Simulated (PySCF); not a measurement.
Gas-phase reaction: SbH3 + N → Sb + NH3

Method: PySCF energies (xtb for GFN2) plus ideal-gas RRHO corrections (1 bar). † marks an energy on the PBE0/def2-TZVP geometry and frequencies; other levels use their own. MP2 and CCSD(T) freeze the core. Open shells (unrestricted): N (multiplicity 4), Sb (multiplicity 4); the rest are closed-shell singlets. GFN2 has no spin-polarisation term. Sb: scalar-relativistic def2 core potential, no spin-orbit coupling. MP2 isn't extrapolated to the basis-set limit; its ΔH°(298 K) is -394.6 kJ in def2-SVP and -412.2 kJ in def2-TZVPP. CCSD(T) isn't extrapolated to the basis-set limit; its ΔH°(298 K) is -361.0 kJ in def2-SVP and -363.1 kJ in def2-TZVPP. The harmonic model lacks anharmonicity and excited electronic states, which grow with temperature; levels with a mode under 35 cm⁻¹ are left out.

```tsv
level	ΔE electronic, kJ	ΔH°(298 K), kJ	ΔS°(298 K), J/K	ΔG°(1200 K), kJ
BLYP/def2-TZVP†	-418	-378	-13	-354
CCSD(T)/def2-SVP†	-401	-361	-13	-337
CCSD(T)/def2-TZVPP†	-403	-363	-13	-339
GFN2-xTB	-723	-680	-13	-654
HF/def2-TZVP†	-297	-257	-13	-233
MP2/def2-SVP†	-434	-395	-13	-370
PBE/def2-TZVP†	-440	-401	-13	-377
PBE0/def2-SVP†	-421	-381	-13	-357
r2SCAN/def2-TZVP†	-409	-369	-13	-345
ωB97M-V/def2-TZVP†	-421	-382	-13	-357
ωB97X-V/def2-TZVP†	-396	-356	-13	-332
```
ΔH° is lowest at GFN2-xTB and highest at HF/def2-TZVP†. No reference value is set beside these.
